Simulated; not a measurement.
Input (PBE0/def2-TZVP):

Input for the program:
```yaml
crystal:
  periodic: [false, false, false]
  atoms:
    - {symbol: Cl, position_ang: [0.00000000, 0.00000000, 0.00000000]}
basis:
  gaussian:
    orbitals: def2-TZVP
hamiltonian:
  xc: {name: PBE0}
magnetization: {spin_polarized: true, initial_magnetization: 1}
scf: {lower_state_search: full}
```

Output:

```
Functional definition: PBE0
integrals: 0.00 GiB planned
268 factors; their error is unknown
mean field: 0.08 GiB planned
mean field evaluation 1: about -12517.0133 eV, gradient 4.7e0 eV
mean field evaluation 2: about -12517.1187 eV, gradient 1.4e0 eV
mean field evaluation 4: about -12517.1267 eV, gradient 7.3e-2 eV
mean field evaluation 8: about -12517.1666 eV, gradient 2.1e-3 eV
mean field evaluation 16: about -12516.9321 eV, gradient 7.6e0 eV
mean field evaluation 32: about -12517.1666 eV, gradient 5.6e-2 eV
mean field -12517.16660527 eV, -459.9973883035 hartree, gradient 1.2e-5 eV, S^2 0.754044; 2 other end points of the search recorded, 0 dependent functions left out
reference -12517.16662089 eV, -459.9973888775 hartree; 9, 8 occupied and 28, 29 virtual orbitals, 268 factors
Total energy: -12517.16662089 eV, -459.9973888775 hartree
```
